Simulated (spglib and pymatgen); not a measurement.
# HfBe in Cmcm

Space group Cmcm (No. 63); a = 3.303 Å, b = 10.055 Å, c = 3.729 Å, α = β = γ = 90.00°

```tsv
atom	site	symmetry	x	y	z
Hf	4c	m2m	0.0000	0.1510	0.7500
Be	4c	m2m	0.0000	0.5603	0.2500
```

### Question
List all atoms of the conventional cell.

### Answer
8 atoms, in fractional coordinates:

```tsv
atom	x	y	z
Hf	0.0000	0.1510	0.7500
Hf	0.0000	0.8490	0.2500
Hf	0.5000	0.3490	0.2500
Hf	0.5000	0.6510	0.7500
Be	0.0000	0.4397	0.7500
Be	0.0000	0.5603	0.2500
Be	0.5000	0.0603	0.2500
Be	0.5000	0.9397	0.7500
```

The structure is the DFT-relaxed one (GGA, GGA+U or r2SCAN) of Materials Project entry mp-1018057. Worked out with spglib and pymatgen to 0.01 Å.
